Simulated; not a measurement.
## A low-energy model for Rb2WBr6 (started from the K2PtCl6 type) (Fm-3m): bands, U and J

Aim: U, U′ and J for the W t2g shell of Rb2WBr6 (started from the K2PtCl6 type) (Fm-3m).

Program: an electronic-structure code. Level of theory: non-magnetic LDA, then constrained RPA, plane waves, PAW. Results are calculated unless marked as measured.

Report form: the programs' logs are mostly left out.

The structure was built from a prototype and need not be the compound's stable phase.

## Step 1: The structure

The structure is cubic, space group Fm-3m (No. 225). Conventional cell: a = 10.059 Å, b = 10.059 Å, c = 10.059 Å, α = 90.00°, β = 90.00°, γ = 90.00°. Nearest to Rb lie 12 Br at 3.56 Å. W has 6 Br at 2.49 Å nearest. Nearest to Br lie 1 W at 2.49 Å and 4 Rb at 3.56 Å. Farther neighbours and most contacts between anions are not listed.

The structure was relaxed with LDA. The structure type comes from a generator and need not be one that this composition takes. The structure was generated from a model, not taken from a measurement. The runs that relaxed it are not among those shown. The program's search for lower electronic states was switched off, so nothing shows that the state found is the lowest. Spin-orbit coupling is left out unless a step names it. The default PAW set here is soft_2. Its files were made with PBE.

## Step 2: LDA bands and orbital weights

This step: DFT, LDA, plane waves, PAW.

Contents of input.yaml:

```yaml
crystal:
  lattice:
    - [5.02965074, 0.0, 5.02965074]
    - [5.02965074, 5.02965074, 0.0]
    - [0.0, 5.02965074, 5.02965074]
  atoms:
    - { symbol: Rb, position: [0.25, 0.25, 0.25] }
    - { symbol: Rb, position: [0.75, 0.75, 0.75] }
    - { symbol: W, position: [0.0, 0.0, 0.0] }
    - { symbol: Br, position: [0.247840372, 0.247840372, 0.752159628] }
    - { symbol: Br, position: [0.752159628, 0.752159628, 0.247840372] }
    - { symbol: Br, position: [0.247840372, 0.752159628, 0.247840372] }
    - { symbol: Br, position: [0.752159628, 0.247840372, 0.752159628] }
    - { symbol: Br, position: [0.752159628, 0.247840372, 0.247840372] }
    - { symbol: Br, position: [0.247840372, 0.752159628, 0.752159628] }
kpoints:
  mp_grid: { grid: [4, 4, 4] }
  band_path:
    path:
      - [[0.0, 0.0, 0.0], [0.5, 0.0, 0.5], [0.625, 0.25, 0.625]]
      - [[0.375, 0.375, 0.75], [0.0, 0.0, 0.0], [0.5, 0.5, 0.5], [0.5, 0.25, 0.75], [0.5, 0.0, 0.5]]
    npoints: 10
hamiltonian:
  xc: lda
scf:
  occupations: { method: gaussian, width: 0.08 }
  n_extra_bands: 19
  max_iter: 150
  lower_state_search: "off"
output:
  eigenvalues: true
  forces: true
  stress: true
  fatbands: true
  write_density: true
  write_potential: true
  elf: true
  volumetric_format: npy
```

On the command line:

```console
$ dft run input.yaml --threads 4 --pin off --max-ram 14745MiB --backend cpu --events-out ev --progress --plain --runs-dir out
```

Run time: 10 s. Hardware: 4 threads of Arm Neoverse V2, shared host; peak memory 0.84 GiB.

Numbers from this step:

* pressure: 0.002007 GPa

The electronic bands at the labelled points (eV, zero at the Fermi level):

| point | band 34 | band 35 | band 36 | band 37 | band 38 | band 39 | band 40 | band 41 |
| --- | --- | --- | --- | --- | --- | --- | --- | --- |
| Γ | -1.80 | -1.80 | -1.80 | -0.28 | -0.28 | -0.28 | 2.71 | 3.45 |
| halfway | -2.28 | -2.28 | -1.82 | -0.31 | 0.17 | 0.17 | 2.54 | 3.52 |
| X | -2.44 | -2.44 | -1.84 | -0.34 | 0.53 | 0.53 | 1.85 | 3.52 |
| halfway | -2.60 | -2.42 | -1.90 | -0.27 | 0.49 | 0.50 | 1.94 | 3.43 |
| U | -2.72 | -2.38 | -2.06 | -0.13 | 0.39 | 0.43 | 2.19 | 3.22 |
| jump to K | -2.72 | -2.38 | -2.06 | -0.13 | 0.39 | 0.43 | 2.19 | 3.22 |
| halfway | -2.21 | -2.17 | -2.04 | -0.04 | 0.02 | 0.03 | 2.99 | 3.09 |
| Γ | -1.80 | -1.80 | -1.80 | -0.28 | -0.28 | -0.28 | 2.71 | 3.45 |
| halfway | -2.11 | -2.11 | -1.98 | -0.15 | -0.05 | -0.05 | 3.18 | 3.18 |
| L | -2.30 | -2.19 | -2.19 | -0.08 | 0.10 | 0.10 | 2.98 | 2.98 |
| halfway | -2.40 | -2.36 | -2.29 | 0.05 | 0.11 | 0.33 | 2.57 | 3.04 |
| W | -2.70 | -2.32 | -2.32 | 0.12 | 0.12 | 0.52 | 2.26 | 3.08 |
| halfway | -2.61 | -2.55 | -1.97 | -0.19 | 0.41 | 0.53 | 2.02 | 3.34 |
| X | -2.44 | -2.44 | -1.84 | -0.34 | 0.53 | 0.53 | 1.85 | 3.52 |

Of the projections kept (W 5d, Br 4p), the largest for each band there; the rest of the weight can lie on other orbitals:

| point | band 34 | band 35 | band 36 | band 37 | band 38 | band 39 | band 40 | band 41 |
| --- | --- | --- | --- | --- | --- | --- | --- | --- |
| Γ | Br 4p 1.00 | Br 4p 1.00 | Br 4p 1.00 | W 5d 0.74 | W 5d 0.74 | W 5d 0.74 | Br 4p 0.01 | W 5d 0.29 |
| X | Br 4p 0.99 | Br 4p 0.99 | Br 4p 1.00 | W 5d 0.78 | W 5d 0.67 | W 5d 0.67 | W 5d 0.55 | W 5d 0.51 |
| U | Br 4p 0.98 | Br 4p 0.99 | Br 4p 0.99 | W 5d 0.73 | W 5d 0.67 | W 5d 0.68 | W 5d 0.52 | W 5d 0.51 |
| K | Br 4p 0.98 | Br 4p 0.99 | Br 4p 0.99 | W 5d 0.73 | W 5d 0.67 | W 5d 0.68 | W 5d 0.52 | W 5d 0.51 |
| Γ | Br 4p 1.00 | Br 4p 1.00 | Br 4p 1.00 | W 5d 0.74 | W 5d 0.74 | W 5d 0.74 | Br 4p 0.01 | W 5d 0.29 |
| L | Br 4p 1.00 | Br 4p 0.99 | Br 4p 0.99 | W 5d 0.72 | W 5d 0.70 | W 5d 0.70 | W 5d 0.52 | W 5d 0.52 |

Electrostatic potential energy in the ac plane of the conventional cell at fractional y = 0.000, with atoms of W and Br within 0.2 Å of it. With pseudopotentials it is smooth inside the atoms' cores, unlike the true potential.

Ten even steps from '0' (-71 eV) to '9' (11 eV), each cell a mean:
```
0268830027999999998400168741
4589975469999999999854689864
8899999999999999999999999988
7899999999999889999999999998
1489999999996324899999999962
0169999999983001699999999830
0279999999984001699999999840
4699999999997446899999999985
9999999999999888999999999999
9999998889998777899988999999
9999962247985324788622489999
9999830015873002587200169999
9999840016874102688300279999
9999985468986445899754699999
9999999999998888999999999999
8999999999999878999999999998
2489999999996214899999999963
0169999999983001699999999830
0169999999984002799999999840
4689999999998546999999999974
8899999999999999999999999998
7789998899999999999988899987
2478862248999999999622479853
0258720016999999998300158730
```
Columns run along a (10.1 Å; values clipped at the 3rd and 97th percentile), rows up along c (10.1 Å), edges of the conventional cell, whose origin can differ from the input's. Atoms in or near the plane, at fractional coordinates: W at (0.00, 0.00), W at (0.50, 0.50), Br at (0.25, 0.00), Br at (0.75, 0.50), Br at (0.25, 0.50), Br at (0.75, 0.00), Br at (0.00, 0.25), Br at (0.50, 0.75), Br at (0.00, 0.75), Br at (0.50, 0.25).

ELF in the ac plane of the conventional cell at fractional y = 0.000, with atoms of W and Br within 0.2 Å of it. It is the smooth field of the valence electrons, not physical close to the nuclei.

Ten even steps from '0' (0.01) to '9' (0.87), each cell a mean:
```
5744872269720000159831596366
5423798999510000037998985245
3322368985113554213799742233
8863124531158998631244211478
5796200001599768973000014896
0498410002798105995100027971
2698400002698215984000027983
8996101100378889851011113899
8741146752135676421367521367
3201589986322333224899972012
0004897678525766337966896100
0015981039636426448710597300
0015983159636657448722697200
0003799898524554237989995100
5421379974223333223689851135
9863124421147888631245311589
6897300001489657962000015997
0599510002797104984100027981
1598400002798326984000026982
8985101111389989961011003788
7642136752136787411467521356
3322489997201232015899863223
6633796689610000048976785257
2644871059730000159810396364
```
Columns run along a (10.1 Å), rows up along c (10.1 Å), edges of the conventional cell, whose origin can differ from the input's. Atoms in or near the plane, at fractional coordinates: W at (0.00, 0.00), W at (0.50, 0.50), Br at (0.25, 0.00), Br at (0.75, 0.50), Br at (0.25, 0.50), Br at (0.75, 0.00), Br at (0.00, 0.25), Br at (0.50, 0.75), Br at (0.00, 0.75), Br at (0.50, 0.25).

## Step 3: Constrained RPA: W t2g, bands v1 to c2, 2×2×2 mesh, medium accuracy

Constrained RPA screens the interaction with every transition except those inside the target bands, which a later many-body model would treat itself.

This step: constrained RPA on LDA, plane waves, PAW.

input.yaml, the sections that differ from step 2:

```yaml
kpoints:
  mp_grid: { grid: [4, 4, 4] }
output:
  crpa:
    kmesh: [2, 2, 2]
    target_bands: [v1, c2]
    projections: [{ species: W, l: d, shell: 5, orbitals: [dxz, dyz, dxy] }]
  local_orbitals:
    kmesh: [4, 4, 4]
    orbitals: [{ species: W, l: d, shell: 5, orbitals: [dxz, dyz, dxy] }]
    window: { bands: [v1, c2] }
    seedname: lo
# crystal, hamiltonian, scf: as in step 2
```

Run time: 20 s. Hardware: 4 threads; peak memory 1.1 GiB.

This step gave:

| Item | Value |
| --- | --- |
| U | 2.641 eV |
| U prime (inter-orbital) | 2.108 eV |
| J | 0.2293 eV |
| bare V | 9.700 eV |
| bare J | 0.3323 eV |
| stated bound on U | 0.004343 eV |
| U over bare V | 0.2723 |
| electrons in the window | 2.000 |
| head of the constrained inverse dielectric matrix | 0.2141 |
| least eigenvalue of the projection's overlap | 0.6724 |
| target functions | 3 |
| bands in the sums | 78 |
| r.m.s. miss of the model bands | 0.003657 eV |
| width of the target bands | 0.8661 eV |
| weight of the projected orbitals in the window | 0.7067 |

On the W t2g shell, screening brings the on-site interaction from 9.7 eV down to U = 2.64 eV.

Kanamori averages over each shell's functions. Crpa shells, by row:

| site | element | shell | orbitals | U (eV) | U' (eV) | J (eV) | bare V (eV) | bare V' (eV) | bare J (eV) | bound on U (eV) |
| --- | --- | --- | --- | --- | --- | --- | --- | --- | --- | --- |
| 3 | W | 5D | 3 | 2.641 | 2.108 | 0.2293 | 9.7 | 8.937 | 0.3323 | 0.004343 |

Density-density elements U_iijj, eV. U matrix, by row:

| orbital | W3 dxz | W3 dyz | W3 dxy |
| --- | --- | --- | --- |
| W3 dxz | 2.641 | 2.108 | 2.108 |
| W3 dyz | 2.108 | 2.641 | 2.108 |
| W3 dxy | 2.108 | 2.108 | 2.641 |

Exchange elements U_ijji, eV. J matrix, by row:

| orbital | W3 dxz | W3 dyz | W3 dxy |
| --- | --- | --- | --- |
| W3 dxz | - | 0.229 | 0.229 |
| W3 dyz | 0.229 | - | 0.229 |
| W3 dxy | 0.229 | 0.229 | - |

Projected local orbitals of the target window. Electronic bands along the path, in eV, zero at the Fermi level; # counts the bands kept:

| point | #1 | #2 | #3 |
| --- | --- | --- | --- |
| Γ | -0.28 | -0.28 | -0.28 |
| halfway | -0.31 | 0.17 | 0.17 |
| X | -0.34 | 0.53 | 0.53 |
| halfway | -0.27 | 0.49 | 0.50 |
| U | -0.13 | 0.40 | 0.43 |
| jump to K | -0.13 | 0.40 | 0.43 |
| halfway | -0.05 | 0.02 | 0.03 |
| Γ | -0.28 | -0.28 | -0.28 |
| halfway | -0.15 | -0.05 | -0.05 |
| L | -0.08 | 0.10 | 0.10 |
| halfway | 0.05 | 0.11 | 0.33 |
| W | 0.12 | 0.12 | 0.52 |
| halfway | -0.20 | 0.41 | 0.53 |
| X | -0.34 | 0.53 | 0.53 |

The same for Kohn-Sham, solved directly:

| point | #1 | #2 | #3 |
| --- | --- | --- | --- |
| Γ | -0.28 | -0.28 | -0.28 |
| X | -0.34 | 0.53 | 0.53 |
| U | -0.13 | 0.39 | 0.43 |
| K | -0.13 | 0.39 | 0.43 |
| Γ | -0.28 | -0.28 | -0.28 |
| L | -0.08 | 0.10 | 0.10 |
| W | 0.12 | 0.12 | 0.52 |
| X | -0.34 | 0.53 | 0.53 |

Onsite levels, by row:

| orbital | level less Fermi level (eV) |
| --- | --- |
| W3 dxz | 0.11 |
| W3 dyz | 0.11 |
| W3 dxy | 0.11 |

Largest distinct elements between sites. Hoppings, by row:

| from | to | cell | distance (Å) | t (eV) |
| --- | --- | --- | --- | --- |
| W3 dxz | W3 dxz | 0 1 -1 | 7.113 | -0.1051 |
| W3 dxy | W3 dyz | 0 1 -1 | 7.113 | -0.0126 |
| W3 dxz | W3 dxz | 0 -2 2 | 14.23 | -0.009 |
| W3 dyz | W3 dyz | 1 -1 -1 | 10.06 | 0.0081 |
| W3 dxz | W3 dxz | 0 1 0 | 7.113 | 0.0047 |
| W3 dyz | W3 dxz | 1 0 1 | 12.32 | -0.0014 |
| W3 dxy | W3 dxz | 2 -2 0 | 14.23 | -6.00e-4 |
| W3 dyz | W3 dyz | -1 -1 1 | 10.06 | 3.00e-4 |
| W3 dyz | W3 dyz | 1 -1 -2 | 15.9 | 3.00e-4 |
| W3 dyz | W3 dyz | -1 -1 2 | 12.32 | 1.00e-4 |
| W3 dxy | W3 dxy | 2 0 0 | 14.23 | 1.00e-4 |
| W3 dxz | W3 dxz | -2 2 -2 | 20.12 | 0 |

## Step 4: Constrained RPA: W t2g + anion p, bands v19 to c2, 2×2×2 mesh, medium accuracy

Changes to input.yaml since step 3:

```diff
@@ -27,8 +27,12 @@
     kmesh: [2, 2, 2]
-    target_bands: [v1, c2]
-    projections: [{ species: W, l: d, shell: 5, orbitals: [dxz, dyz, dxy] }]
+    target_bands: [v19, c2]
+    projections:
+      - { species: W, l: d, shell: 5, orbitals: [dxz, dyz, dxy] }
+      - { species: Br, l: p, shell: 4 }
   local_orbitals:
     kmesh: [4, 4, 4]
-    orbitals: [{ species: W, l: d, shell: 5, orbitals: [dxz, dyz, dxy] }]
-    window: { bands: [v1, c2] }
+    orbitals:
+      - { species: W, l: d, shell: 5, orbitals: [dxz, dyz, dxy] }
+      - { species: Br, l: p, shell: 4 }
+    window: { bands: [v19, c2] }
     seedname: lo
```

Wall time 1.8 min (4 threads); peak memory 1.7 GiB; 7 min of CPU time.

This step gave:

- U: 4.121 eV
- U prime (inter-orbital): 3.339 eV
- J: 0.3718 eV
- bare V: 12.50 eV
- bare J: 0.5101 eV
- stated bound on U: 0.004951 eV
- U over bare V: 0.3297
- electrons in the window: 38
- head of the constrained inverse dielectric matrix: 0.2890
- least eigenvalue of the projection's overlap: 0.5775
- target functions: 21
- bands in the sums: 78
- r.m.s. miss of the model bands: 5.10e-4 eV
- width of the target bands: 7.343 eV
- weight of the projected orbitals in the window: 0.9567

On the W t2g shell, screening brings the on-site interaction from 12.5 eV down to U = 4.12 eV.

Kanamori averages over each shell's functions. Crpa shells, by row:

| site | element | shell | orbitals | U (eV) | U' (eV) | J (eV) | bare V (eV) | bare V' (eV) | bare J (eV) | bound on U (eV) |
| --- | --- | --- | --- | --- | --- | --- | --- | --- | --- | --- |
| 3 | W | 5D | 3 | 4.121 | 3.339 | 0.3718 | 12.5 | 11.45 | 0.5101 | 0.004951 |
| 4 | Br | 4P | 3 | 4.849 | 3.906 | 0.4214 | 11.99 | 10.55 | 0.6421 | 0.00618 |
| 5 | Br | 4P | 3 | 4.849 | 3.906 | 0.4214 | 11.99 | 10.55 | 0.6421 | 0.00618 |
| 6 | Br | 4P | 3 | 4.849 | 3.906 | 0.4214 | 11.99 | 10.55 | 0.6421 | 0.00618 |
| 7 | Br | 4P | 3 | 4.849 | 3.906 | 0.4214 | 11.99 | 10.55 | 0.6421 | 0.00618 |
| 8 | Br | 4P | 3 | 4.849 | 3.906 | 0.4214 | 11.99 | 10.55 | 0.6421 | 0.00618 |
| 9 | Br | 4P | 3 | 4.849 | 3.906 | 0.4214 | 11.99 | 10.55 | 0.6421 | 0.00618 |

Projected local orbitals of the target window. The electronic bands at the labelled points (eV, zero at the Fermi level; # counts the bands kept):

| point | #16 | #17 | #18 | #19 | #20 | #21 |
| --- | --- | --- | --- | --- | --- | --- |
| Γ | -1.80 | -1.80 | -1.80 | -0.28 | -0.28 | -0.28 |
| halfway | -2.28 | -2.28 | -1.82 | -0.31 | 0.17 | 0.17 |
| X | -2.44 | -2.44 | -1.84 | -0.34 | 0.53 | 0.53 |
| halfway | -2.60 | -2.42 | -1.90 | -0.27 | 0.49 | 0.50 |
| U | -2.72 | -2.38 | -2.06 | -0.13 | 0.39 | 0.43 |
| jump to K | -2.72 | -2.38 | -2.06 | -0.13 | 0.39 | 0.43 |
| halfway | -2.21 | -2.17 | -2.04 | -0.04 | 0.02 | 0.03 |
| Γ | -1.80 | -1.80 | -1.80 | -0.28 | -0.28 | -0.28 |
| halfway | -2.11 | -2.11 | -1.98 | -0.15 | -0.05 | -0.05 |
| L | -2.30 | -2.19 | -2.19 | -0.08 | 0.10 | 0.10 |
| halfway | -2.39 | -2.36 | -2.29 | 0.05 | 0.11 | 0.33 |
| W | -2.70 | -2.32 | -2.32 | 0.12 | 0.12 | 0.52 |
| halfway | -2.61 | -2.55 | -1.97 | -0.19 | 0.41 | 0.53 |
| X | -2.44 | -2.44 | -1.84 | -0.34 | 0.53 | 0.53 |

The same for Kohn-Sham, solved directly:

| point | #16 | #17 | #18 | #19 | #20 | #21 |
| --- | --- | --- | --- | --- | --- | --- |
| Γ | -1.80 | -1.80 | -1.80 | -0.28 | -0.28 | -0.28 |
| X | -2.44 | -2.44 | -1.84 | -0.34 | 0.53 | 0.53 |
| U | -2.72 | -2.38 | -2.06 | -0.13 | 0.39 | 0.43 |
| K | -2.72 | -2.38 | -2.06 | -0.13 | 0.39 | 0.43 |
| Γ | -1.80 | -1.80 | -1.80 | -0.28 | -0.28 | -0.28 |
| L | -2.30 | -2.19 | -2.19 | -0.08 | 0.10 | 0.10 |
| W | -2.70 | -2.32 | -2.32 | 0.12 | 0.12 | 0.52 |
| X | -2.44 | -2.44 | -1.84 | -0.34 | 0.53 | 0.53 |

Onsite levels, by row:

| orbital | level less Fermi level (eV) |
| --- | --- |
| W3 dxz | -1.19 |
| W3 dyz | -1.19 |
| W3 dxy | -1.19 |
| Br4 pz | -3.188 |
| Br4 px | -4.532 |
| Br4 py | -3.188 |
| Br5 pz | -3.188 |
| Br5 px | -4.532 |
| Br5 py | -3.188 |
| Br6 pz | -4.532 |
| Br6 px | -3.188 |
| Br6 py | -3.188 |
| Br7 pz | -4.532 |
| Br7 px | -3.188 |
| Br7 py | -3.188 |
| Br8 pz | -3.188 |
| Br8 px | -3.188 |
| Br8 py | -4.532 |
| Br9 pz | -3.188 |
| Br9 px | -3.188 |
| Br9 py | -4.532 |

Largest distinct elements between sites. Hoppings, by row:

| from | to | cell | distance (Å) | t (eV) |
| --- | --- | --- | --- | --- |
| W3 dyz | Br8 pz | -1 0 0 | 2.493 | -1.066 |
| Br6 pz | Br7 pz | -1 1 -1 | 4.986 | 0.8239 |
| Br5 pz | Br6 px | 0 0 0 | 3.587 | 0.3211 |
| Br7 px | Br4 px | 1 0 0 | 3.526 | 0.2696 |
| Br6 px | Br5 pz | -1 0 0 | 3.526 | 0.2642 |
| Br6 pz | Br4 px | 0 0 0 | 3.587 | -0.236 |
| Br5 pz | Br7 pz | 0 0 0 | 3.587 | 0.2033 |
| Br9 py | Br6 pz | 0 0 1 | 3.526 | 0.1622 |
| Br9 pz | Br8 pz | -1 1 1 | 4.986 | -0.1594 |
| Br8 pz | Br5 pz | 0 -1 0 | 3.526 | -0.0849 |
| Br5 pz | Br8 pz | 0 0 0 | 3.587 | -0.067 |
| W3 dxy | Br4 py | 0 -1 -1 | 5.633 | 0.0481 |

## Step 5: The windows together

Times are wall times on 4 threads of Arm Neoverse V2, shared host, good to a factor of about two.

| target | bands | functions | width (eV) | bare V (eV) | U (eV) | U′ (eV) | J (eV) | U/V | time |
| --- | --- | --- | --- | --- | --- | --- | --- | --- | --- |
| W t2g | v1–c2 | 3 | 0.87 | 9.70 | 2.64 | 2.11 | 0.23 | 0.27 | 20 s |
| W t2g + anion p | v19–c2 | 21 | 7.34 | 12.50 | 4.12 | 3.34 | 0.37 | 0.33 | 1.8 min |

## Step 6: Summary of results

```json
{"W t2g": "U 2.64 eV, U′ 2.11 eV, J 0.23 eV, bare V 9.7 eV", "W t2g + anion p": "U 4.12 eV, U′ 3.34 eV, J 0.37 eV, bare V 12.5 eV", "method": "constrained RPA on non-magnetic LDA, 2×2×2 mesh, static; search for lower states off"}
```

For W t2g, screening cuts the on-site interaction from 9.70 eV to 2.64 eV. U − 2J differs from U′ by +0.07 eV, so the Kanamori relation holds well. U is 3.0 times the width of the target bands. With the window W t2g + anion p U becomes 4.12 eV and the bare V 12.50 eV, so U/V goes from 0.27 to 0.33. The parent state is non-magnetic and the interaction static (zero frequency); U depends on the window and the orbitals, so it belongs to this model alone. The bands cross the Fermi level under this constraint, which need not be the crystal's state: magnetic order, correlation or a lattice distortion may open a gap. Spin-orbit coupling, which is strong for atoms this heavy, is left out. A window that holds the anion p bands defines a model with explicit ligands; its U belongs to that model and is not the U of DFT+U. Coarse meshes can leave U off its limit, most where the target bands are metallic.

[Paths, hosts, dates, memory and timing lines, banners, echoed tables and standing remarks are left out of the program output.]

[Logs are printed without paths, hosts, clocks, repeated set-up lines and the standing remarks that a program may print on its own settings, such as how far it seeks lower states.]

[Runs of the session that timed out or met a known fault of the program may be left out.]

[Hosts, paths, dates, database ids (printed as entryN), source tags and the programs' standing remarks are cut or masked in the printed files.]
